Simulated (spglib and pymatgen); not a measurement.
This cell was written in a non-standard basis with a shifted origin.

```
Dy2CdGe2
1.0
   -3.80815     2.19291    -7.15286
   -1.55760    -1.31401    -6.99523
   -3.68213    -7.22343     2.17676
Cd Dy Ge
2 4 4
Cartesian
 -5.62207  -7.44613  -4.58203
 -5.68508  -2.73796  -9.24684
 -6.18890  -5.45158  -7.27008
 -1.44232  -2.09149  -0.28452
 -4.56209  -4.26334  -4.06108
 -5.18125  -0.02435 -11.22361
 -3.24896  -1.17087  -9.16396
 -3.99853  -1.47131  -5.14617
 -4.31305  -6.49797  -2.17687
 -5.81403  -2.69061  -6.35228
```

Task: Find the space group, the conventional cell and the occupied Wyckoff positions.

Result: Tetragonal, point group 4/mmm, Pearson symbol tP10; the primitive cell holds 10 atoms. Sites, in one of the equivalent choices of origin:

Space group P4/mbm (No. 127); a = 7.286 Å, b = 7.286 Å, c = 4.170 Å, α = 90.00°, β = 90.00°, γ = 90.00°

```json
[
 {"atom": "Dy", "site": "4h", "symmetry": "m.2m", "x": "0.1785", "y": "0.3215", "z": "0.5000"},
 {"atom": "Cd", "site": "2a", "symmetry": "4/m..", "x": "0.0000", "y": "0.0000", "z": "0.0000"},
 {"atom": "Ge", "site": "4g", "symmetry": "m.2m", "x": "0.3788", "y": "0.1212", "z": "0.0000"}
]
```

The structure is the DFT-relaxed one (GGA, GGA+U or r2SCAN) of Materials Project entry mp-1079838. Worked out with spglib and pymatgen to 0.01 Å.
